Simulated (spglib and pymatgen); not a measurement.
The cell below is in an arbitrary setting: basis, origin, orientation and order of atoms are not standard.

```cif
data_S2Se2W2
_chemical_formula_sum 'S2 Se2 W2'
_space_group_name_H-M_alt 'P 1'
_space_group_IT_number 1
_cell_length_a 13.84516
_cell_length_b 3.24812
_cell_length_c 3.24811
_cell_angle_alpha 120.000
_cell_angle_beta 76.432
_cell_angle_gamma 96.736
loop_
_space_group_symop_operation_xyz
  'x, y, z'
loop_
_atom_site_label
_atom_site_type_symbol
_atom_site_fract_x
_atom_site_fract_y
_atom_site_fract_z
_atom_site_occupancy
S1 S 0.07855 0.24847 0.16657 1
S2 S 0.33807 0.91514 0.24039 1
Se1 Se 0.83903 0.24847 0.40609 1
Se2 Se 0.57759 0.91514 0.00087 1
W1 W 0.96516 0.91514 0.61330 1
W2 W 0.45146 0.24847 0.79366 1
```

Q: What is the symmetry of this crystal? Give space group, standard cell and sites.

A: Trigonal, point group -3m, Pearson symbol hP6; the primitive cell holds 6 atoms. Sites, in one of the equivalent choices of origin:

Space group P-3m1 (No. 164); a = 3.2481 Å, b = 3.2481 Å, c = 13.4588 Å, α = 90.00°, β = 90.00°, γ = 120.00°

```tsv
atom	site	symmetry	x	y	z
W	2d	3m.	0.3333	0.6667	0.2569
Se	2d	3m.	0.6667	0.3333	0.1307
S	2d	3m.	0.6667	0.3333	0.3702
```

The structure is the DFT-relaxed one (GGA, GGA+U or r2SCAN) of Materials Project entry mp-1216174. By spglib and pymatgen, symprec 0.01 Å.
